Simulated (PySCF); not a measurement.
Ligand exchange on a metal centre used in film growth or etching (Ti Br-H). Isolated molecules, 0 K electronic values unless said otherwise.

Quantity: redistribution energy (mixed species minus the weighted end members), in kJ/mol.

Level 1: TPSSh-D3(BJ)/def2-TZVP // TPSS-D3(BJ)/def2-SVP (PySCF)
Level 2: PBE/6-31G* (LANL2DZ on Ti) // TPSS-D3(BJ)/def2-SVP (PySCF)
Level 3: HF/3-21G // TPSS-D3(BJ)/def2-SVP (PySCF)
Level 4: HF/STO-3G // TPSS-D3(BJ)/def2-SVP (PySCF)

```
species                                 level 1  level 2  level 3  level 4
--------------------------------------  -------  -------  -------  -------
1 of 4 Br replaced by H: [Ti(Br)3(H)]    -18.02   -23.18    -44.8    -4.44
3 of 4 Br replaced by H: [Ti(Br)(H)3]    -10.09   -12.28   -17.76    -4.01
2 of 4 Br replaced by H: [Ti(Br)2(H)2]   -17.29   -20.83   -38.14    -9.44
```
